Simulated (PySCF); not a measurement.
**A small calculation by hand: dipole moment from atomic charges**

ClGeH3Zn, SMILES [Cl][Zn][GeH3]. Atoms are numbered in the order given.

```xyz
6

Zn     0.0000     0.0000    -0.5974
Cl     0.0000     0.0000    -2.7301
Ge     0.0000     0.0000     1.7900
H      1.2465     0.7197     2.3506
H     -1.2465     0.7197     2.3506
H      0.0000    -1.4394     2.3506
```

Coordinates come from a B3LYP-D3(BJ)/def2-SVP optimisation. The structure was generated by enumeration; whether it is a known compound was not checked.

Charges (e) from PySCF with PBE/def2-TZVPD:

```csv
atom,ESP fit,IAO
Zn1,0.478,1.112
Cl2,-0.349,-0.725
Ge3,-0.162,-0.250
H4,0.012,-0.046
H5,0.012,-0.046
H6,0.011,-0.046
```

The dipole moment of the full density is 2.17 D.

Problem. What dipole moment does each set of point charges give, and which comes closer to that of the density?

Solution. 
μ = Σ q r, and 1 e Å = 4.8032 D.
ESP fit: Σ q r = (0.000, 0.001, 0.460) e Å, |μ| = 2.21 D.
IAO: Σ q r = (0.000, 0.000, 0.543) e Å, |μ| = 2.61 D.
ESP fit comes closer in size. Point charges leave out the atoms' own dipoles (lone pairs, polarised bonds); fits to the potential absorb them, partitions of the density don't.
